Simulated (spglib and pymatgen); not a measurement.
Space group Pnma (No. 62); a = 8.2540 Å, b = 6.2504 Å, c = 10.9433 Å, α = β = γ = 90.00°

| atom | site | symmetry | x | y | z |
|---|---|---|---|---|---|
| Cs | 4c | .m. | 0.1747 | 0.2500 | 0.0908 |
| Cs | 4c | .m. | 0.0109 | 0.7500 | 0.3013 |
| S | 4c | .m. | 0.2418 | 0.2500 | 0.4165 |
| O | 4c | .m. | 0.0628 | 0.2500 | 0.4128 |
| O | 4c | .m. | 0.2003 | 0.7500 | 0.0451 |
| O | 8d | 1 | 0.3047 | 0.0564 | 0.3540 |

### Question
How many optical modes are there at Γ, of which symmetry, and which show in IR and Raman spectra?

### Answer
Point group mmm, 28 atoms in the primitive cell, 84 modes. Γ = 13Ag + 8B1g + 13B2g + 8B3g + 8Au + 13B1u + 8B2u + 13B3u. Acoustic: B1u + B2u + B3u. IR active: 12B1u + 7B2u + 12B3u. Raman active: 13Ag + 8B1g + 13B2g + 8B3g. Silent: 8Au. (Labels as in phonopy's character tables, standard setting.)

The structure is the DFT-relaxed one (GGA, GGA+U or r2SCAN) of Materials Project entry mp-505782. Worked out with spglib and pymatgen to 0.01 Å.
